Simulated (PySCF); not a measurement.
Gas-phase reaction: GaCl2NH2 + GaH3.NH3 + 2 H = 2 NH3 + 2 GaH2Cl

Computed with PySCF and rigid-rotor harmonic-oscillator thermochemistry at 1 bar. † marks an energy on the PBE0/def2-TZVP geometry and frequencies; other levels use their own. Open shells (unrestricted): H (multiplicity 2); the rest are closed-shell singlets. B3LYP is the form with VWN-RPA correlation. Ga: all electrons, no relativistic terms. Adducts (GaH3.NH3) have no counterpoise correction, and HF, PBE, BLYP, B3LYP and PBE0 lack dispersion. GaCl2NH2, GaH3.NH3, GaH2Cl: computed as isolated molecules; such fragments, hydroxides, amides, oligomers or adducts are transient or little studied in the gas.

LDA/def2-TZVP† gives ΔH°(298 K) = -313 kJ.

What do BLYP/def2-TZVP†, B3LYP/def2-TZVP†, PBE0/def2-TZVP give?

BLYP/def2-TZVP†: -358 kJ; B3LYP/def2-TZVP†: -352 kJ; PBE0/def2-TZVP: -314 kJ. For scale, ΔH°(298 K) is -313 kJ at this level, -323 kJ at ωB97M-V/def2-TZVP†, and runs from -393 to -236 kJ over the 20 levels computed.
